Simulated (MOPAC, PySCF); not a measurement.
C₂H₃NO, SMILES `C(/C=N/[H])=O` (N–C–C–O torsion 180°), neutral singlet in the gas phase. 

Z-matrix (Å, degrees):
```
C
N 1 1.2663
H 2 1.0207 1 112.00
H 1 1.0943 2 126.01 3 0.00
C 1 1.4937 4 115.67 2 -180.00
O 5 1.2044 1 122.69 4 0.01
H 5 1.1061 6 122.99 1 -180.00
```
Charge 0, spin multiplicity 1.

All levels are single points at this geometry (B3LYP-D3(BJ)/def2-TZVP); Pople sets use spherical d functions. Orbital energies aren't observables, and empty levels follow the basis.

PM3 in MOPAC gives gap (eV) = 10.07.

**Question.** Estimate the gap (eV) from each of these levels: B3LYP-D3(BJ)/def2-TZVP in PySCF; B3LYP/3-21G in PySCF; PBE/6-31G* in PySCF; SVWN5/6-31G* in PySCF; HF/6-31G* in PySCF; AM1 in MOPAC; PM6 in MOPAC; PM7 in MOPAC.

**Answer.** 
```json
[
 {"level": "B3LYP-D3(BJ)/def2-TZVP in PySCF", "gap (eV)": "4.92"},
 {"level": "B3LYP/3-21G in PySCF", "gap (eV)": "4.83"},
 {"level": "PBE/6-31G* in PySCF", "gap (eV)": "2.68"},
 {"level": "SVWN5/6-31G* in PySCF", "gap (eV)": "2.53"},
 {"level": "HF/6-31G* in PySCF", "gap (eV)": "13.84"},
 {"level": "AM1 in MOPAC", "gap (eV)": "10.50"},
 {"level": "PM6 in MOPAC", "gap (eV)": "9.53"},
 {"level": "PM7 in MOPAC", "gap (eV)": "9.69"}
]
```
